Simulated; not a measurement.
Band structure of SrSi2Ag2 (P1, 5 atoms in the cell).

```yaml
crystal:
  lattice:
    - [-2.19176, 2.19176, 5.25626]
    - [2.19176, -2.19176, 5.25626]
    - [2.19176, 2.19176, -5.25626]
  atoms:
    - { symbol: Sr, position: [0.99280, 0.00080, 0.99900] }
    - { symbol: Si, position: [0.62409, 0.61845, 0.01531] }
    - { symbol: Si, position: [0.39872, 0.39303, 0.01093] }
    - { symbol: Ag, position: [0.73510, 0.24204, 0.48545] }
    - { symbol: Ag, position: [0.24928, 0.74569, 0.48931] }
```

Computed with PBEsol, PAW files made with PBE (plane waves).

Settings: kpoints.mp_grid.grid = 4 4 6; hamiltonian.xc = pbesol; hamiltonian.pseudopotentials = {kind: paw} (the program's default PAW files); scf.occupations.method = fermi_dirac; scf.occupations.width = 0.05 eV; kpoints.band_path.npoints = 8.

The starting cell comes from a database of computed structures (which also holds hypothetical and non-ambient phases and stackings), without a prior relaxation at this level. Its atoms were displaced at random from the sites of space group no. 139.

Levels in eV from the Fermi level, bands 25 to 32:
| point | 25 | 26 | 27 | 28 | 29 | 30 | 31 | 32 |
|---|---|---|---|---|---|---|---|---|
| Γ | -3.44 | -0.82 | -0.81 | 0.51 | 0.67 | 0.92 | 2.97 | 3.39 |
| X | -2.72 | -2.35 | -2.02 | -1.92 | -0.77 | 2.56 | 3.32 | 3.71 |
| Y | -2.83 | -2.32 | -1.77 | -1.53 | -0.57 | 2.55 | 3.32 | 3.81 |
| S | -4.28 | -0.84 | -0.74 | -0.51 | 2.26 | 2.54 | 3.05 | 3.30 |
| Z | -1.28 | -1.27 | -0.06 | 0.76 | 2.48 | 2.54 | 2.91 | 2.93 |
| S1 | -4.28 | -0.84 | -0.74 | -0.51 | 2.26 | 2.54 | 3.05 | 3.30 |
| N | -3.57 | -2.58 | -0.63 | 0.67 | 1.64 | 1.84 | 3.15 | 3.31 |
| P | -2.44 | -2.30 | -2.24 | -1.36 | -1.28 | 1.83 | 4.57 | 4.62 |
| Y1 | -2.83 | -2.32 | -1.77 | -1.54 | -0.56 | 2.55 | 3.32 | 3.82 |

Bands cross the Fermi level along this path, so the cell is metallic at this level.

Keys are those of the program.
